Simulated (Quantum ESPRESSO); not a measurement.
# CrPSe3: parallel and opposed starts, part 2 of 2

A self-consistent run ends on one state, which hangs on the start. Several orders of CrPSe3 are started in Quantum ESPRESSO and their energies compared.

Quantum ESPRESSO 7.5; PBEsol with U = 3.5 eV on Cr d (ortho-atomic projectors); plane waves with GBRV 1.5 PBEsol potentials, no spin-orbit coupling.

So far: Starting point; Run 1, typed as ferro ++.

### 3. Run 2 (antiferro +−)

Contents of pw.in:

```
&CONTROL
  calculation = 'scf'
  prefix = 'pwscf'
  outdir = './tmp'
  pseudo_dir = './pseudo'
  disk_io = 'nowf'
/
&SYSTEM
  ibrav = 0
  nat = 10
  ntyp = 4
  ecutwfc = 40
  ecutrho = 280
  nbnd = 50
  occupations = 'smearing'
  smearing = 'fd'
  degauss = 0.00367493
  nspin = 2
  starting_magnetization(1) = 0.2143
  starting_magnetization(2) = -0.2143
  starting_magnetization(3) = 0
  starting_magnetization(4) = 0
/
&ELECTRONS
  conv_thr = 2d-08
  electron_maxstep = 150
  mixing_beta = 0.3
/
ATOMIC_SPECIES
Cr1    51.9961 cr_pbesol_v1.5.uspp.F.UPF
Cr2    51.9961 cr_pbesol_v1.5.uspp.F.UPF
P      30.9738 p_pbesol_v1.5.uspp.F.UPF
Se     78.9710 se_pbesol_v1.uspp.F.UPF
CELL_PARAMETERS angstrom
   3.1774190000   -5.4941940000    0.0000000000
   3.1774190000    5.4941940000    0.0000000000
  -2.1088300000    0.0000000000    6.6871890000
ATOMIC_POSITIONS crystal
Cr1     0.3327040000    0.6672960000    0.0000000000
Cr2     0.6672960000    0.3327040000    0.0000000000
P       0.0566710000    0.0566710000    0.1683000000
P       0.9433290000    0.9433290000    0.8317000000
Se      0.7116320000    0.7116320000    0.2294150000
Se      0.2883680000    0.2883680000    0.7705850000
Se      0.4403330000    0.0762050000    0.2287720000
Se      0.0762050000    0.4403330000    0.2287720000
Se      0.5596670000    0.9237950000    0.7712280000
Se      0.9237950000    0.5596670000    0.7712280000
K_POINTS automatic
4 4 4 0 0 0
HUBBARD {ortho-atomic}
U Cr1-3d 3.5000
U Cr2-3d 3.5000
```

Launch:

```
$ OMP_NUM_THREADS=1 mpirun -n 4 pw.x -nk 4 -in pw.in > pw.out
```

What it wrote:

```text
[banner, memory and clock lines left out]
Program PWSCF v.7.5 starts

     Message from routine setup:
     using ibrav=0 with symmetry is DISCOURAGED, use correct ibrav instead

     bravais-lattice index     =            0
     lattice parameter (alat)  =      11.9938  a.u.
     unit-cell volume          =    1575.6098 (a.u.)^3
     number of atoms/cell      =           10
     number of atomic types    =            4
     number of electrons       =        74.00
     number of Kohn-Sham states=           50
     kinetic-energy cutoff     =      40.0000  Ry
     charge density cutoff     =     280.0000  Ry
     scf convergence threshold =      2.0E-08
     mixing beta               =       0.3000
     number of iterations used =            8  plain     mixing
     Exchange-correlation= SLA  PW   PSX  PSC
                           (   1   4  10   8   0   0   0)
     Hubbard projectors: ortho-atomic
     Hubbard parameters of DFT+U (Dudarev formulation) in eV:
     U(Cr1-3d) =  3.5000
     U(Cr2-3d) =  3.5000

     Internal variables: lda_plus_u =T, lda_plus_u_kind = 0

     Internal variables: orbital_resolved =F, hub_pot_fix =F, apply_U = F

     celldm(1)=  11.993757  celldm(2)=   0.000000  celldm(3)=   0.000000
     celldm(4)=   0.000000  celldm(5)=   0.000000  celldm(6)=   0.000000

     crystal axes: (cart. coord. in units of alat)
               a(1) = (   0.500631  -0.865661   0.000000 )
               a(2) = (   0.500631   0.865661   0.000000 )
               a(3) = (  -0.332265   0.000000   1.053628 )

     reciprocal axes: (cart. coord. in units 2 pi/alat)
               b(1) = (  0.998739 -0.577594  0.314956 )
               b(2) = (  0.998739  0.577594  0.314956 )
               b(3) = ( -0.000000  0.000000  0.949102 )

     PseudoPot. # 1 for Cr read from file:
     cr_pbesol_v1.5.uspp.F.UPF
     Pseudo is Ultrasoft + core correction, Zval = 14.0

     PseudoPot. # 2 for Cr read from file:
     cr_pbesol_v1.5.uspp.F.UPF
     Pseudo is Ultrasoft + core correction, Zval = 14.0

     PseudoPot. # 3 for P  read from file:
     p_pbesol_v1.5.uspp.F.UPF
     Pseudo is Ultrasoft + core correction, Zval =  5.0

     PseudoPot. # 4 for Se read from file:
     se_pbesol_v1.uspp.F.UPF
     Pseudo is Ultrasoft + core correction, Zval =  6.0

     atomic species   valence    mass     pseudopotential
     Cr1              14.00    51.99610     Cr( 1.00)
     Cr2              14.00    51.99610     Cr( 1.00)
     P                 5.00    30.97380     P ( 1.00)
     Se                6.00    78.97100     Se( 1.00)

     Starting magnetic structure
     atomic species   magnetization
     Cr1             0.214
     Cr2            -0.214
     P               0.000
     Se              0.000

      2 Sym. Ops. (no inversion) found

   Cartesian axes

     site n.     atom                  positions (alat units)
         1        Cr1    tau(   1) = (   0.5006314   0.2896431   0.0000000  )
         2        Cr2    tau(   2) = (   0.5006314  -0.2896431   0.0000000  )
         3        P      tau(   3) = (   0.0008223  -0.0000000   0.1773256  )
         4        P      tau(   4) = (   0.6681751  -0.0000000   0.8763023  )
         5        Se     tau(   5) = (   0.6363040   0.0000000   0.2417180  )
         6        Se     tau(   6) = (   0.0326934  -0.0000000   0.8119098  )
         7        Se     tau(   7) = (   0.1825821  -0.3152112   0.2410405  )
         8        Se     tau(   8) = (   0.1825821   0.3152112   0.2410405  )
         9        Se     tau(   9) = (   0.4864153   0.3152112   0.8125873  )
        10        Se     tau(  10) = (   0.4864153  -0.3152112   0.8125873  )

     number of k points=    24  Fermi-Dirac smearing, width (Ry)=  0.0037
                       cart. coord. in units 2pi/alat
        k(    1) = (   0.0000000   0.0000000   0.0000000), wk =   0.0156250
        k(    2) = (   0.0000000   0.0000000   0.2372754), wk =   0.0312500
        k(    3) = (   0.0000000   0.0000000  -0.4745509), wk =   0.0156250
        k(    4) = (   0.2496847   0.1443984   0.0787390), wk =   0.0625000
        k(    5) = (   0.2496847   0.1443984   0.3160144), wk =   0.0625000
        [... 19 further k-points ...]

     Dense  grid:   124581 G-vectors     FFT dimensions: (  64,  64,  72)

     Smooth grid:    53813 G-vectors     FFT dimensions: (  50,  50,  54)

     Check: negative core charge=   -0.000001
     Generating pointlists ...
     new r_m :   0.1647 (alat units)  1.9756 (a.u.) for type    1
     new r_m :   0.1647 (alat units)  1.9756 (a.u.) for type    2
     new r_m :   0.1463 (alat units)  1.7546 (a.u.) for type    3
     new r_m :   0.1524 (alat units)  1.8276 (a.u.) for type    4

     Initial potential from superposition of free atoms

     starting charge      71.9993, renormalised to      74.0000

     negative rho (up, down):  4.329E-04 4.329E-04

     STARTING HUBBARD OCCUPATIONS:

     =================== HUBBARD OCCUPATIONS ===================
     ------------------------ ATOM    1 ------------------------
     Tr[ns(  1)] (up, down, total) =   3.40000  0.00000  3.40000
     Atomic magnetic moment for atom   1 =   3.40000
     [... lines left out ...]
     ------------------------ ATOM    2 ------------------------
     Tr[ns(  2)] (up, down, total) =   0.00000  3.40000  3.40000
     Atomic magnetic moment for atom   2 =  -3.40000
     [... lines left out ...]
     Number of occupied Hubbard levels =    6.8000

     Atomic wfc used for Hubbard projectors are orthogonalized

     Starting wfcs are   52 randomized atomic wfcs

     Self-consistent Calculation

     iteration #  1     ecut=    40.00 Ry     beta= 0.30
     Davidson diagonalization with overlap
     ethr =  1.00E-02,  avg # of iterations =  2.8

     =================== HUBBARD OCCUPATIONS ===================
     ------------------------ ATOM    1 ------------------------
     Tr[ns(  1)] (up, down, total) =   4.43870  0.64551  5.08421
     Atomic magnetic moment for atom   1 =   3.79319
     [... lines left out ...]
     ------------------------ ATOM    2 ------------------------
     Tr[ns(  2)] (up, down, total) =   0.64546  4.43850  5.08396
     Atomic magnetic moment for atom   2 =  -3.79305
     [... lines left out ...]
     Number of occupied Hubbard levels =   10.1682

     negative rho (up, down):  1.177E-03 1.177E-03

     total energy              =    -640.97720853 Ry
     estimated scf accuracy    <       1.64082252 Ry

     total magnetization       =    -0.00 Bohr mag/cell
     absolute magnetization    =     8.08 Bohr mag/cell

     iteration #  2     ecut=    40.00 Ry     beta= 0.30
     Davidson diagonalization with overlap
     ethr =  2.22E-03,  avg # of iterations =  2.7

     negative rho (up, down):  1.599E-03 1.599E-03

     total energy              =    -641.17551481 Ry
     estimated scf accuracy    <       2.05264865 Ry

     total magnetization       =    -0.00 Bohr mag/cell
     absolute magnetization    =     6.43 Bohr mag/cell

     [... further iterations left out ...]

     iteration # 15     ecut=    40.00 Ry     beta= 0.30
     Davidson diagonalization with overlap
     ethr =  1.06E-10,  avg # of iterations =  3.4

     negative rho (up, down):  4.189E-03 4.189E-03

     total energy              =    -641.42444822 Ry
     estimated scf accuracy    <       0.00000002 Ry

     total magnetization       =    -0.00 Bohr mag/cell
     absolute magnetization    =     8.05 Bohr mag/cell

     iteration # 16     ecut=    40.00 Ry     beta= 0.30
     Davidson diagonalization with overlap
     ethr =  2.87E-11,  avg # of iterations =  4.0

     negative rho (up, down):  4.189E-03 4.189E-03

     Magnetic moment per site  (integrated on atomic sphere of radius R)
     atom   1 (R=0.165)  charge= 12.1644  magn=  3.2357
     atom   2 (R=0.165)  charge= 12.1644  magn= -3.2357
     atom   3 (R=0.146)  charge=  2.4832  magn= -0.0000
     atom   4 (R=0.146)  charge=  2.4832  magn= -0.0000
     atom   5 (R=0.152)  charge=  3.2760  magn= -0.0000
     atom   6 (R=0.152)  charge=  3.2760  magn= -0.0000
     atom   7 (R=0.152)  charge=  3.2785  magn= -0.0016
     atom   8 (R=0.152)  charge=  3.2785  magn=  0.0016
     atom   9 (R=0.152)  charge=  3.2785  magn=  0.0016
     atom  10 (R=0.152)  charge=  3.2785  magn= -0.0016

     End of self-consistent calculation

     =================== HUBBARD OCCUPATIONS ===================
     ------------------------ ATOM    1 ------------------------
     Tr[ns(  1)] (up, down, total) =   4.05897  0.44137  4.50035
     Atomic magnetic moment for atom   1 =   3.61760
     [... lines left out ...]
     ------------------------ ATOM    2 ------------------------
     Tr[ns(  2)] (up, down, total) =   0.44136  4.05898  4.50034
     Atomic magnetic moment for atom   2 =  -3.61762
     [... lines left out ...]
     Number of occupied Hubbard levels =    9.0007

     [... lines left out ...]
     the Fermi energy is     6.7878 ev

!    total energy              =    -641.42444826 Ry
     estimated scf accuracy    <       0.00000002 Ry
     smearing contrib. (-TS)   =      -0.00526195 Ry
     internal energy E=F+TS    =    -641.41918631 Ry

     The total energy is F=E-TS. E is the sum of the following terms:
     one-electron contribution =    -346.74106437 Ry
     hartree contribution      =     199.83818293 Ry
     xc contribution           =    -232.88166886 Ry
     ewald contribution        =    -261.88453718 Ry
     Hubbard energy            =       0.24990115 Ry

     total magnetization       =    -0.00 Bohr mag/cell
     absolute magnetization    =     8.05 Bohr mag/cell

     convergence has been achieved in  16 iterations
```

It took 5.5 min on 4 MPI ranks of Arm Neoverse N1, shared host; peak memory 1.3 GiB; 22 min of CPU time.

Spin moment in the atom's sphere by atom:

| atom | spin moment in the atom's sphere (μB) |
| --- | --- |
| Cr1 | 3.24 |
| Cr2 | -3.24 |
| P3 | 0.00 |
| P4 | 0.00 |
| Se5 | 0.00 |
| Se6 | 0.00 |
| Se7 | 0.00 |
| Se8 | 0.00 |
| Se9 | 0.00 |
| Se10 | 0.00 |

This step gave:

- smearing term TS: 0.07159 eV
- magnetization: 0 μB
- absolute magnetization: 8.046 μB
- final state: antiferromagnetic

### 4. Ranking

An order is kept where moments of 0.15 μB or more survive with the typed signs; meshes match where a doubled cell samples the same k points as the first cell.

Orders:

| start | final state | typed order kept | energy over the lowest (meV a seeded atom) | largest site moment (μB) | net moment (μB a cell of the first run) | mesh matched | CPU time (s) |
| --- | --- | --- | --- | --- | --- | --- | --- |
| ferro ++ | ferromagnetic | yes | 0 | 3.252 | 6.292 | yes | 1139 |
| antiferro +- | antiferromagnetic | yes | 140.9 | 3.236 | 0 | yes | 1326 |

### 5. Occupations of the corrected shells in the lowest state

Occupations of the Hubbard shells:

| block | type | shell | spin | electrons | occupation numbers |
| --- | --- | --- | --- | --- | --- |
| 1 | Cr | 3d | up | 4.062 | 0.588 0.593 0.954 0.954 0.972 |
| 1 | Cr | 3d | down | 0.44 | 0.033 0.042 0.042 0.161 0.162 |
| 2 | Cr | 3d | up | 4.062 | 0.588 0.593 0.954 0.954 0.972 |
| 2 | Cr | 3d | down | 0.44 | 0.033 0.042 0.042 0.161 0.162 |

### 6. Summary of results

| Property | Result |
| --- | --- |
| lowest state found | ferromagnetic (from ferro ++) |
| largest site moment | 3.25 μB |
| next state with moments | antiferromagnetic, 141 meV a seeded atom higher |

**Reading.** Only these 2 starts were compared; other wavevectors, canted and longer-period orders were not. A computed site moment is spin alone and hangs on the region that is counted: the program's spheres do not touch and miss the tail of the moment. Measured moments hold any orbital part as well, and belong to the order of the sample, which need not be the order of this run. Degenerate orbitals of a corrected shell are partly filled. Whether a state of lower symmetry lies under this one was not tested; under a U it often does.

Comparison with the measured values:

| quantity | measured | in the sphere | projected shell |
| --- | --- | --- | --- |
| moment (Cr) (μB) | 3.2 | 3.25 (+1.6 %) | 3.62 (+13.2 %) |

Measured values from arxiv:2210.15094 (2022).

How well it matches: For the moment, of the levels listed nearest comes in the sphere (+1.6 %) and farthest projected shell (+13.2 %). No cell relaxation is part of this session.

[Logs and program files are shortened in this print: banners, set-up blocks, solver, clock and traceback lines can be left out without a mark of their own.]

[Logs are printed without paths, hosts, clocks, repeated set-up lines and the standing remarks that a program may print on its own settings, such as how far it seeks lower states.]

[Hosts, paths, dates, database ids (printed as entryN), source tags and the programs' standing remarks are cut or masked in the printed files.]

[Where a cell is said to come from a database of computed structures, the database is the Materials Project.]
